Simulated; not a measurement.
We look at the energy of configuration A over configuration B. The value is E(A) − E(B).

Cell A: a slab of composition Ti18CuN18 built on Ti (hcp, P6₃/mmc) (0001), with 18 atoms on that crystal's sites, 37 atoms, hexagonal cell of 8.82 Å (67.4 Å²), symmetry P3m1 within 0.02 Å, 4.8 Å thick under 16 Å of vacuum, in-plane vectors held at the crystal's; planes from bottom to top: Ti9 | N9 | Ti9 | N9 | Cu, its two faces unlike (dipole correction applied); foreign atoms: three times N bound to 6 Ti at 1.95–2.39 Å; three times N bound to 3 Ti at 1.89 Å; three times N bound to 3 Ti at 1.88–1.90 Å; three times N bound to 6 Ti at 1.95–2.37 Å; CuN3 bound through N to 3 Ti at 1.90–2.07 Å; three times N bound to 6 Ti at 1.92–2.27 Å; partly filled levels (a metallic host or states in the gap) with PBE; spin state with PBE: run without spin, k-point mesh 5×5×1.
```yaml
crystal:
  lattice:
    - [8.81956, 0.00000, 0.00000]
    - [-4.40978, 7.63796, 0.00000]
    - [0.00000, 0.00000, 20.92606]
  atoms:
    - { symbol: Ti, position: [0.12250, 0.22792, 0.38673] }
    - { symbol: N, position: [0.99873, 0.00127, 0.43130] }
    - { symbol: Ti, position: [0.22655, 0.11515, 0.50967] }
    - { symbol: N, position: [0.11053, 0.22193, 0.54879] }
    - { symbol: Ti, position: [0.11228, 0.55789, 0.38838] }
    - { symbol: N, position: [0.99873, 0.33078, 0.43130] }
    - { symbol: Ti, position: [0.22655, 0.44473, 0.50967] }
    - { symbol: N, position: [0.11000, 0.55333, 0.54816] }
    - { symbol: Ti, position: [0.11228, 0.88772, 0.38838] }
    - { symbol: N, position: [0.99633, 0.66483, 0.43369] }
    - { symbol: Ti, position: [0.22222, 0.77778, 0.51144] }
    - { symbol: N, position: [0.11000, 0.89000, 0.54816] }
    - { symbol: Ti, position: [0.44592, 0.22517, 0.37781] }
    - { symbol: N, position: [0.33517, 0.00367, 0.43369] }
    - { symbol: Ti, position: [0.55527, 0.11515, 0.50967] }
    - { symbol: N, position: [0.44770, 0.22874, 0.55087] }
    - { symbol: Ti, position: [0.44592, 0.55408, 0.37781] }
    - { symbol: N, position: [0.33392, 0.33363, 0.43603] }
    - { symbol: Ti, position: [0.55556, 0.44444, 0.49086] }
    - { symbol: N, position: [0.44770, 0.55230, 0.55087] }
    - { symbol: Ti, position: [0.44211, 0.88772, 0.38838] }
    - { symbol: N, position: [0.33517, 0.66483, 0.43369] }
    - { symbol: Ti, position: [0.55527, 0.77345, 0.50967] }
    - { symbol: N, position: [0.44667, 0.89000, 0.54816] }
    - { symbol: Ti, position: [0.77208, 0.22792, 0.38673] }
    - { symbol: N, position: [0.66922, 0.00127, 0.43130] }
    - { symbol: Ti, position: [0.88889, 0.11111, 0.50863] }
    - { symbol: N, position: [0.77807, 0.22193, 0.54879] }
    - { symbol: Ti, position: [0.77483, 0.55408, 0.37781] }
    - { symbol: N, position: [0.66637, 0.33363, 0.43603] }
    - { symbol: Ti, position: [0.88485, 0.44473, 0.50967] }
    - { symbol: N, position: [0.77126, 0.55230, 0.55087] }
    - { symbol: Ti, position: [0.77208, 0.87750, 0.38673] }
    - { symbol: N, position: [0.66637, 0.66608, 0.43603] }
    - { symbol: Ti, position: [0.88485, 0.77345, 0.50967] }
    - { symbol: N, position: [0.77807, 0.88947, 0.54879] }
    - { symbol: Cu, position: [0.55556, 0.44444, 0.60757] }
```

Cell B: a slab of composition Ti18CuN18 built on Ti (hcp, P6₃/mmc) (0001), with 18 atoms on that crystal's sites, 37 atoms, hexagonal cell of 8.82 Å (67.4 Å²), symmetry P3m1 within 0.02 Å, 4.6 Å thick under 16 Å of vacuum, in-plane vectors held at the crystal's; planes from bottom to top: Ti9 | N9 | Ti9 | N9 | Cu, its two faces unlike (dipole correction applied); foreign atoms: six times N bound to 6 Ti at 1.95–2.31 Å; CuN3 bound through N to 3 Ti at 1.89–1.97 Å; three times N bound to 3 Ti at 1.88–1.91 Å; N bound to 6 Ti at 1.95–2.42 Å; N bound to 6 Ti at 2.03–2.19 Å; three times N bound to 3 Ti at 1.88–1.89 Å and others; partly filled levels (a metallic host or states in the gap) with PBE; spin state with PBE: run without spin, k-point mesh 5×5×1.
```yaml
crystal:
  lattice:
    - [8.81956, 0.00000, 0.00000]
    - [-4.40978, 7.63796, 0.00000]
    - [0.00000, 0.00000, 20.64571]
  atoms:
    - { symbol: Ti, position: [0.11859, 0.22596, 0.38572] }
    - { symbol: N, position: [0.00120, 0.00174, 0.44026] }
    - { symbol: Ti, position: [0.22161, 0.10989, 0.51032] }
    - { symbol: N, position: [0.11135, 0.22234, 0.55860] }
    - { symbol: Ti, position: [0.11333, 0.55334, 0.38939] }
    - { symbol: N, position: [0.00120, 0.33280, 0.44026] }
    - { symbol: Ti, position: [0.22161, 0.44505, 0.51032] }
    - { symbol: N, position: [0.11159, 0.55508, 0.55402] }
    - { symbol: Ti, position: [0.11333, 0.89332, 0.38939] }
    - { symbol: N, position: [0.00000, 0.66667, 0.43309] }
    - { symbol: Ti, position: [0.22429, 0.77881, 0.51575] }
    - { symbol: N, position: [0.11159, 0.88984, 0.55402] }
    - { symbol: Ti, position: [0.44071, 0.22596, 0.38572] }
    - { symbol: N, position: [0.33387, 0.00174, 0.44026] }
    - { symbol: Ti, position: [0.55423, 0.11244, 0.51688] }
    - { symbol: N, position: [0.44433, 0.22234, 0.55860] }
    - { symbol: Ti, position: [0.44071, 0.54808, 0.38572] }
    - { symbol: N, position: [0.33333, 0.33333, 0.44361] }
    - { symbol: Ti, position: [0.55677, 0.44505, 0.51032] }
    - { symbol: N, position: [0.44433, 0.55532, 0.55860] }
    - { symbol: Ti, position: [0.44104, 0.88719, 0.39366] }
    - { symbol: N, position: [0.33387, 0.66546, 0.44026] }
    - { symbol: Ti, position: [0.55423, 0.77512, 0.51688] }
    - { symbol: N, position: [0.44470, 0.88902, 0.55651] }
    - { symbol: Ti, position: [0.77948, 0.22563, 0.39366] }
    - { symbol: N, position: [0.66667, 0.00000, 0.43861] }
    - { symbol: Ti, position: [0.89154, 0.11244, 0.51688] }
    - { symbol: N, position: [0.77765, 0.22196, 0.55651] }
    - { symbol: Ti, position: [0.77334, 0.55334, 0.38939] }
    - { symbol: N, position: [0.66493, 0.33280, 0.44026] }
    - { symbol: Ti, position: [0.88786, 0.44238, 0.51575] }
    - { symbol: N, position: [0.77683, 0.55508, 0.55402] }
    - { symbol: Ti, position: [0.77948, 0.88719, 0.39366] }
    - { symbol: N, position: [0.66493, 0.66546, 0.44026] }
    - { symbol: Ti, position: [0.88786, 0.77881, 0.51575] }
    - { symbol: N, position: [0.77765, 0.88902, 0.55651] }
    - { symbol: Cu, position: [0.33333, 0.33333, 0.60620] }
```

Plane-wave PAW calculations with the program, its default PAW set, cutoff 420 eV, 500 eV for r2SCAN. The structures are at rest with PBE, within the held lattices; other levels are single points on them. Neutral cells; Fermi-Dirac smearing of at most 0.10 eV in the solids, energies taken to zero width. The lattices are those relaxed with PBE or held as stated, so at other levels the solids can be strained, which adds to the spread. Larger cells are relaxed from a start prepared with the learned potential CHGNet, on a coarser mesh till forces fall under 0.03 eV/Å, which some starts already meet. A dispersion term (D3(BJ), or D4 for r2SCAN) was computed beside these levels and is taken off wherever the name lacks it. Static lattices, no vibrational contributions. Cells are local rest points, mostly with their start's symmetry. The d electrons get no Hubbard U. Values are for these cell sizes. Cell A has symmetry P3m1 within 0.02 Å and got no random move, so less symmetric positions, which may lie lower, weren't tried. Cell B has symmetry P3m1 within 0.02 Å and got no random move, so less symmetric positions, which may lie lower, weren't tried.

**Question.** What value does PBE give?

**Answer.** 0.30 eV for A less B, so B lies lower.

**Question.** List the value at the remaining levels and say how far they part.

**Answer.** 
```csv
Method,value (eV),less PBE
r2SCAN,0.38,0.08
```

The levels shown span 0.08 eV, from PBE (0.30) to r2SCAN (0.38).
